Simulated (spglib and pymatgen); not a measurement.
```
Ca4IrO6
1.0
    4.71397     2.72161     3.75086
   -4.71397     2.72161     3.75086
    0.00000    -5.44322     3.75086
Ca Ir O
8 2 12
Direct
  0.88967   0.25000   0.61033
  0.11033   0.75000   0.38967
  0.61033   0.88967   0.25000
  0.38967   0.11033   0.75000
  0.25000   0.61033   0.88967
  0.75000   0.38967   0.11033
  0.75000   0.75000   0.75000
  0.25000   0.25000   0.25000
  0.00000   0.00000   0.00000
  0.50000   0.50000   0.50000
  0.44503   0.79657   0.57130
  0.55497   0.20343   0.42870
  0.57130   0.44503   0.79657
  0.42870   0.55497   0.20343
  0.79657   0.57130   0.44503
  0.20343   0.42870   0.55497
  0.92870   0.70343   0.05497
  0.07130   0.29657   0.94503
  0.70343   0.05497   0.92870
  0.29657   0.94503   0.07130
  0.05497   0.92870   0.70343
  0.94503   0.07130   0.29657
```

Q: Compute the reciprocal basis b1, b2, b3 (a_i·b_j = 2π δ_ij).

A: rows in 1/Å:
```
 0.6664   0.3848   0.5584
-0.6664   0.3848   0.5584
 0.0000  -0.7695   0.5584
```

Zone volume 0.8591 Å⁻³.

Q: How many irreducible k-points remain of a Γ-centred 4×4×4 mesh, with time reversal?

A: 13 of 64.

Structure: Materials Project mp-4100, relaxed with DFT. Worked out with spglib and pymatgen to 0.01 Å.
